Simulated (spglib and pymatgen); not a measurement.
An unreduced description of a crystal follows.

```yaml
crystal:
  lattice:
    - [-13.34902, -7.85526, 3.54177]
    - [9.43319, -0.94804, -2.18707]
    - [12.41837, 13.10610, 4.59639]
  atoms:
    - { symbol: Mg, position: [0.17488, 0.31574, 0.19254] }
    - { symbol: Mg, position: [0.02527, 0.41002, 0.90646] }
    - { symbol: Mg, position: [0.04463, 0.42938, 0.57958] }
    - { symbol: Mg, position: [0.65759, 0.14330, 0.86566] }
    - { symbol: Mg, position: [0.37151, 0.81642, 0.19254] }
    - { symbol: Mg, position: [0.02527, 0.79706, 0.51942] }
    - { symbol: Mg, position: [0.24633, 0.20853, 0.82347] }
    - { symbol: Mg, position: [0.65759, 0.81642, 0.19254] }
    - { symbol: Mg, position: [0.60365, 0.74451, 0.00213] }
    - { symbol: Mg, position: [0.54395, 0.94667, 0.56161] }
    - { symbol: Mg, position: [0.04463, 0.14330, 0.86566] }
    - { symbol: Mg, position: [0.63823, 0.79706, 0.51942] }
    - { symbol: Mg, position: [0.54395, 0.12533, 0.38295] }
    - { symbol: Mg, position: [0.17488, 0.12533, 0.38295] }
    - { symbol: Mg, position: [0.35354, 0.94667, 0.56161] }
    - { symbol: Mg, position: [0.88351, 0.98218, 0.47862] }
    - { symbol: Mg, position: [0.37151, 0.42938, 0.57958] }
    - { symbol: Mg, position: [0.88351, 0.65530, 0.80550] }
    - { symbol: Mg, position: [0.43674, 0.20853, 0.82347] }
    - { symbol: Mg, position: [0.35354, 0.31574, 0.19254] }
    - { symbol: Mg, position: [0.43674, 0.01812, 0.01388] }
    - { symbol: Mg, position: [0.21039, 0.65530, 0.80550] }
    - { symbol: Mg, position: [0.97272, 0.74451, 0.00213] }
    - { symbol: Mg, position: [0.97272, 0.37544, 0.37120] }
    - { symbol: Tb, position: [0.60749, 0.37928, 0.19254] }
    - { symbol: Tb, position: [0.98447, 0.37928, 0.19254] }
    - { symbol: Tb, position: [0.60749, 0.75626, 0.81556] }
    - { symbol: Tb, position: [0.73843, 0.51022, 0.56952] }
    - { symbol: Tb, position: [0.98447, 0.75626, 0.19254] }
```

Reduce this cell to its standard setting and name the space group.

Cubic, point group -43m, Pearson symbol cI58; the primitive cell holds 29 atoms. Sites, in one of the equivalent choices of origin:

Space group I-43m (No. 217); a = 11.235 Å, b = 11.235 Å, c = 11.235 Å, α = 90.00°, β = 90.00°, γ = 90.00°

```tsv
atom	site	symmetry	x	y	z
Tb	2a	-43m	0.0000	0.0000	0.0000
Tb	8c	.3m	0.1885	0.1885	0.1885
Mg	24g	..m	0.1430	0.1430	0.4699
Mg	24g	..m	0.0893	0.0893	0.7203
```

The structure is the DFT-relaxed one (GGA, GGA+U or r2SCAN) of Materials Project entry mp-1192763. Analysis: spglib and pymatgen, 0.01 Å.
